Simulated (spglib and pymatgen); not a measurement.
```
CELL_PARAMETERS angstrom
      9.73340     0.00000     0.00000
     -4.86670     8.42937     0.00000
      0.00000     0.00000     6.17256
ATOMIC_POSITIONS crystal
  Sm 0.22397 0.37430 0.77384
  Sm 0.84967 0.22397 0.27384
  Sm 0.62570 0.84967 0.77384
  Sm 0.77603 0.62570 0.27384
  Sm 0.15033 0.77603 0.77384
  Sm 0.37430 0.15033 0.27384
  Al 0.33333 0.66667 0.34914
  Al 0.66667 0.33333 0.84914
  Co 0.00000 0.00000 0.93735
  Co 0.00000 0.00000 0.43735
  S  0.12703 0.21645 0.18144
  S  0.91058 0.12703 0.68144
  S  0.78355 0.91058 0.18144
  S  0.87297 0.78355 0.68144
  S  0.08942 0.87297 0.18144
  S  0.21645 0.08942 0.68144
  S  0.09346 0.51951 0.49769
  S  0.57395 0.09346 0.99769
  S  0.48049 0.57395 0.49769
  S  0.90654 0.48049 0.99769
  S  0.42605 0.90654 0.49769
  S  0.51951 0.42605 0.99769
  S  0.33333 0.66667 0.98755
  S  0.66667 0.33333 0.48755
```

**Question.** Give the reciprocal lattice vectors (with 2π) and the volume of the Brillouin zone.

**Answer.** rows in 1/Å:
```
0.6455  0.3727  0.0000
0.0000  0.7454  0.0000
0.0000  0.0000  1.0179
```

Zone volume 0.4898 Å⁻³.

**Question.** How many irreducible k-points remain of a Γ-centred 5×5×7 mesh, with time reversal?

**Answer.** 20 of 175.

Structure: Materials Project mp-1191886, relaxed with DFT. By spglib and pymatgen, symprec 0.01 Å.
